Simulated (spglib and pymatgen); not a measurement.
```cif
data_Lu32Te48
_chemical_formula_sum 'Lu32 Te48'
_space_group_name_H-M_alt 'Fddd :1'
_space_group_IT_number 70
_space_group_name_Hall 'F 2 2 -1d'
_cell_length_a 8.57744
_cell_length_b 12.09610
_cell_length_c 25.62287
_cell_angle_alpha 90.000
_cell_angle_beta 90.000
_cell_angle_gamma 90.000
loop_
_space_group_symop_operation_xyz
  'x, y, z'
  '-x, -y, z'
  'x, -y, -z'
  '-x, y, -z'
  '-x+1/4, -y+1/4, -z+1/4'
  'x+1/4, y+1/4, -z+1/4'
  '-x+1/4, y+1/4, z+1/4'
  'x+1/4, -y+1/4, z+1/4'
  'x, y+1/2, z+1/2'
  '-x, -y+1/2, z+1/2'
  'x, -y+1/2, -z+1/2'
  '-x, y+1/2, -z+1/2'
  '-x+1/4, -y+3/4, -z+3/4'
  'x+1/4, y+3/4, -z+3/4'
  '-x+1/4, y+3/4, z+3/4'
  'x+1/4, -y+3/4, z+3/4'
  'x+1/2, y, z+1/2'
  '-x+1/2, -y, z+1/2'
  'x+1/2, -y, -z+1/2'
  '-x+1/2, y, -z+1/2'
  '-x+3/4, -y+1/4, -z+3/4'
  'x+3/4, y+1/4, -z+3/4'
  '-x+3/4, y+1/4, z+3/4'
  'x+3/4, -y+1/4, z+3/4'
  'x+1/2, y+1/2, z'
  '-x+1/2, -y+1/2, z'
  'x+1/2, -y+1/2, -z'
  '-x+1/2, y+1/2, -z'
  '-x+3/4, -y+3/4, -z+1/4'
  'x+3/4, y+3/4, -z+1/4'
  '-x+3/4, y+3/4, z+1/4'
  'x+3/4, -y+3/4, z+1/4'
loop_
_atom_site_label
_atom_site_type_symbol
_atom_site_symmetry_multiplicity
_atom_site_Wyckoff_symbol
_atom_site_fract_x
_atom_site_fract_y
_atom_site_fract_z
_atom_site_occupancy
Lu1 Lu 16 g 0.00000 0.00000 0.08279 1
Lu2 Lu 16 g 0.00000 0.00000 0.25066 1
Te1 Te 16 e 0.25008 0.00000 0.00000 1
Te2 Te 32 h 0.00239 0.24884 0.08246 1
```

Question: How many optical modes are there at Γ, of which symmetry, and which show in IR and Raman spectra?

Answer: Point group mmm, 20 atoms in the primitive cell, 60 modes. Γ = 6Ag + 7B1g + 9B2g + 8B3g + 6Au + 7B1u + 9B2u + 8B3u. Acoustic: B1u + B2u + B3u. IR active: 6B1u + 8B2u + 7B3u. Raman active: 6Ag + 7B1g + 9B2g + 8B3g. Silent: 6Au. (Labels as in phonopy's character tables, standard setting.)

The structure is the DFT-relaxed one (GGA, GGA+U or r2SCAN) of Materials Project entry mp-1189748. By spglib and pymatgen, symprec 0.01 Å.
